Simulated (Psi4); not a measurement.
C4H11O2Si, charge +1, singlet, at a GFN2-xTB geometry of the parent state (a state made from the parent by changing its charge); HF/STO-3G in Psi4.

Psi4 was given this input:
```
memory 2 GB

molecule {
1 1
C    -0.65835587   -0.73432198   -1.77604633
Si   -0.16692379   -0.30798811   -0.03364821
C    -0.07708505   -1.87512626    1.04903813
O     1.23954275    0.53166448   -0.00132016
C     2.49755544    0.13109367   -0.45336822
O    -1.25083646    0.61161405    0.74902571
C    -1.61521584    1.93310563    0.47321147
H    -1.68802669   -0.83536596   -2.07212133
H     0.04332067   -1.08794366   -2.51220971
H     0.26117984   -1.63086485    2.05094404
H     0.61669214   -2.59399222    0.62481155
H    -1.04380904   -2.35707328    1.13132761
H     2.79256428   -0.81936953   -0.00213440
H     3.21647159    0.90112387   -0.17005101
H     2.50245277    0.01830605   -1.54034487
H    -2.15567110    1.99188037   -0.47472399
H    -2.26404350    2.27469779    1.28072755
H    -0.73524029    2.57570009    0.41619484
}

set {
  basis sto-3g
}

energy('scf')
print_variables()
```

The log (banner, timings and long lists left out):

```
   => Loading Basis Set <=

    Name: STO-3G
    Role: ORBITAL
    Keyword: BASIS

         ---------------------------------------------------------
                                   SCF
               by Justin Turney, Rob Parrish, Andy Simmonett
                          and Daniel G. A. Smith
                              RHF Reference
         ---------------------------------------------------------

  ==> Geometry <==

    Molecular point group: c1
    Full point group: C1

    Geometry (in Angstrom), charge = 1, multiplicity = 1:

       Center              X                  Y                   Z               Mass
    ------------   -----------------  -----------------  -----------------  -----------------
         C           -0.645505398087    -0.747357901689    -1.786584802286    12.000000000000
         SI          -0.154073318087    -0.321024031689    -0.044186682286    27.976926534650
         C           -0.064234578087    -1.888162181689     1.038499657714    12.000000000000
         O            1.252393221913     0.518628558311    -0.011858632286    15.994914619570
         C            2.510405911913     0.118057748311    -0.463906692286    12.000000000000
         O           -1.237985988087     0.598578128311     0.738487237714    15.994914619570
         C           -1.602365368087     1.920069708311     0.462672997714    12.000000000000
         H           -1.675176218087    -0.848401881689    -2.082659802286     1.007825032230
         H            0.056171141913    -1.100979581689    -2.522748182286     1.007825032230
         H            0.274030311913    -1.643900771689     2.040405567714     1.007825032230
         H            0.629542611913    -2.607028141689     0.614273077714     1.007825032230
         H           -1.030958568087    -2.370109201689     1.120789137714     1.007825032230
         H            2.805414751913    -0.832405451689    -0.012672872286     1.007825032230
         H            3.229322061913     0.888087948311    -0.180589482286     1.007825032230
         H            2.515303241913     0.005270128311    -1.550883342286     1.007825032230
         H           -2.142820628087     1.978844448311    -0.485262462286     1.007825032230
         H           -2.251193028087     2.261661868311     1.270189077714     1.007825032230
         H           -0.722389818087     2.562664168311     0.405656367714     1.007825032230

  Running in c1 symmetry.

  Rotational constants: A =      0.08226  B =      0.05553  C =      0.04831 [cm^-1]
  Rotational constants: A =   2466.11234  B =   1664.88556  C =   1448.39886 [MHz]
  Nuclear repulsion =  408.155876831277169

  Charge       = 1
  Multiplicity = 1
  Electrons    = 64
  Nalpha       = 32
  Nbeta        = 32

  ==> Algorithm <==

  SCF Algorithm Type is DF.
  DIIS enabled.
  MOM disabled.
  Fractional occupation disabled.
  Guess Type is SAD.
  Energy threshold   = 1.00e-06
  Density threshold  = 1.00e-06
  Integral threshold = 1.00e-12

  ==> Primary Basis <==

  Basis Set: STO-3G
    Blend: STO-3G
    Number of shells: 34
    Number of basis functions: 50
    Number of Cartesian functions: 50
    Spherical Harmonics?: true
    Max angular momentum: 1

   => Loading Basis Set <=

    Name: (STO-3G AUX)
    Role: JKFIT
    Keyword: DF_BASIS_SCF

  ==> Integral Setup <==

  SCF_SUBTYPE=INCORE selected. In-core MEM_DF algorithm will be used.
  Using in-core AOs.

  ==> MemDFJK: Density-Fitted J/K Matrices <==

    J tasked:                   Yes
    K tasked:                   Yes
    wK tasked:                   No
    Algorithm:                 Core
    Schwarz Cutoff:           1E-12
    Mask sparsity (%):       2.1600
    Fitting Condition:        1E-10

   => Auxiliary Basis Set <=

  Basis Set: (STO-3G AUX)
    Blend: DEF2-UNIVERSAL-JKFIT
    Number of shells: 254
    Number of basis functions: 780
    Number of Cartesian functions: 917
    Spherical Harmonics?: true
    Max angular momentum: 4

  Minimum eigenvalue in the overlap matrix is 2.2754143589E-01.
  Reciprocal condition number of the overlap matrix is 9.8332008085E-02.
    Using symmetric orthogonalization.

  ==> Pre-Iterations <==

  SCF Guess: Superposition of Atomic Densities via on-the-fly atomic UHF (no occupation information).

   -------------------------
    Irrep   Nso     Nmo
   -------------------------
     A         50      50
   -------------------------
    Total      50      50
   -------------------------

  ==> Iterations <==

                           Total Energy        Delta E     RMS |[F,P]|

   @DF-RHF iter SAD:  -583.61204794075184   -5.83612e+02   0.00000e+00
   @DF-RHF iter   1:  -588.89628683508283   -5.28424e+00   9.64769e-03 ADIIS/DIIS
   @DF-RHF iter   2:  -589.05184521525371   -1.55558e-01   3.39987e-03 ADIIS/DIIS
   @DF-RHF iter   3:  -589.07278166426204   -2.09364e-02   6.67193e-04 ADIIS/DIIS
   @DF-RHF iter   4:  -589.07435605652563   -1.57439e-03   1.61079e-04 ADIIS/DIIS
   @DF-RHF iter   5:  -589.07451884430816   -1.62788e-04   5.35273e-05 DIIS
   @DF-RHF iter   6:  -589.07453932792509   -2.04836e-05   1.78492e-05 DIIS
   @DF-RHF iter   7:  -589.07454234310410   -3.01518e-06   5.71406e-06 DIIS
   @DF-RHF iter   8:  -589.07454259601889   -2.52915e-07   2.32485e-06 DIIS
   @DF-RHF iter   9:  -589.07454265212084   -5.61020e-08   1.13973e-06 DIIS
   @DF-RHF iter  10:  -589.07454266970660   -1.75858e-08   5.04525e-07 DIIS
  Energy and wave function converged.

  ==> Post-Iterations <==

    Orbital Energies [Eh]
    ---------------------

    Doubly Occupied:

[...]
    Virtual:

[...]
    Final Occupation by Irrep:
              A
    DOCC [    32 ]
    NA   [    32 ]
    NB   [    32 ]

  @DF-RHF Final Energy:  -589.07454266970660

   => Energetics <=

    Nuclear Repulsion Energy =            408.1558768312771690
    One-Electron Energy =               -1612.8628667609877994
    Two-Electron Energy =                 615.6324472600041418
    Total Energy =                       -589.0745426697066023

Computation Completed

Properties will be evaluated at   0.000000,   0.000000,   0.000000 [a0]

Properties computed using the SCF density matrix

 Multipole Moments:

 ------------------------------------------------------------------------------------
     Multipole            Electronic (a.u.)      Nuclear  (a.u.)        Total (a.u.)
 ------------------------------------------------------------------------------------

 L = 1.  Multiply by 2.5417464519 to convert [e a0] to [Debye]
 Dipole X            :         -2.2547982            1.5784517           -0.6763465
 Dipole Y            :          0.1456460           -1.6012314           -1.4555854
 Dipole Z            :         -1.4890890           -1.2944636           -2.7835526
 Magnitude           :                                                    3.2131509

 ------------------------------------------------------------------------------------

  Variable Map:
  ----------------------------------------------------------------------------
[...]
  Array Variable Map:
  ----------------------------------------------------------------------------
[...]
[...]
```
